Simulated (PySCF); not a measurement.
Gas-phase reaction: SiHCl + 3 SiH₃Cl ⇌ i-Si₄H₁₀ + 2 Cl₂

Energies from PySCF, thermal terms from the rigid-rotor harmonic-oscillator model, ideal gas at 1 bar. † marks an energy on the PBE0/def2-TZVP geometry and frequencies. MP2 and CCSD(T) freeze the core. All species are closed-shell singlets. SiHCl: computed as isolated molecules; such fragments, hydroxides, amides, oligomers or adducts are transient or little studied in the gas. MP2 isn't extrapolated to the basis-set limit. CCSD(T) isn't extrapolated to the basis-set limit.

| level | ΔH°(298 K), kJ |
|---|---|
| BLYP/def2-TZVP† | 490 |
| CCSD(T)/def2-SVP† | … |
| HF/def2-TZVP† | … |
| MP2/def2-SVP† | … |
| MP2/def2-TZVPP† | 535 |
| LDA/def2-TZVP† | 412 |

Fill in the missing entries.


- CCSD(T)/def2-SVP†, ΔH°(298 K), kJ: 512
- HF/def2-TZVP†, ΔH°(298 K), kJ: 592
- MP2/def2-SVP†, ΔH°(298 K), kJ: 538
